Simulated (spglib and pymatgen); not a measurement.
**TaAsO5 structure problem**

Space group Pnma (No. 62); a = 11.681 Å, b = 5.520 Å, c = 6.881 Å, α = β = γ = 90.00°

```csv
atom,site,symmetry,x,y,z
Ta,4c,.m.,0.0588,0.2500,0.1609
As,4c,.m.,0.1541,0.7500,0.4723
O,4c,.m.,0.2045,0.2500,0.0172
O,8d,1,0.1226,0.0015,0.3483
O,4c,.m.,0.4136,0.2500,0.1878
O,4a,-1,0.0000,0.0000,0.0000
```

### Question
Which reflections appear in the electron diffraction pattern down [111]?

### Answer
one of each Friedel pair, out to 0.66 1/Å (kinematic intensities, thin crystal, no double diffraction; above 0.5 % of the strongest):

| hkl | g (1/Å) | d (Å) | I (%) |
|---|---|---|---|
| 1 0 -1 | 0.169 | 5.929 | 5.1 |
| 0 1 -1 | 0.232 | 4.306 | 100 |
| 2 -1 -1 | 0.289 | 3.466 | 48 |
| 2 0 -2 | 0.337 | 2.965 | 23 |
| 1 1 -2 | 0.353 | 2.833 | 49 |
| 1 -2 1 | 0.400 | 2.502 | 0.8 |
| 2 -2 0 | 0.401 | 2.495 | 2.9 |
| 3 -1 -2 | 0.428 | 2.336 | 1.7 |
| 3 -2 -1 | 0.467 | 2.140 | 3.1 |
| 3 0 -3 | 0.506 | 1.976 | 1.3 |
| 1 2 -3 | 0.573 | 1.744 | 71 |
| 4 -2 -2 | 0.577 | 1.733 | 12 |
| 4 -1 -3 | 0.583 | 1.715 | 2.7 |
| 2 -3 1 | 0.588 | 1.701 | 16 |
| 1 -3 2 | 0.622 | 1.607 | 19 |
| 3 1 -4 | 0.661 | 1.513 | 15 |

Coordinates from mp-1208608 of the Materials Project (computed, not measured). (spglib and pymatgen; tolerance 0.01 Å.)
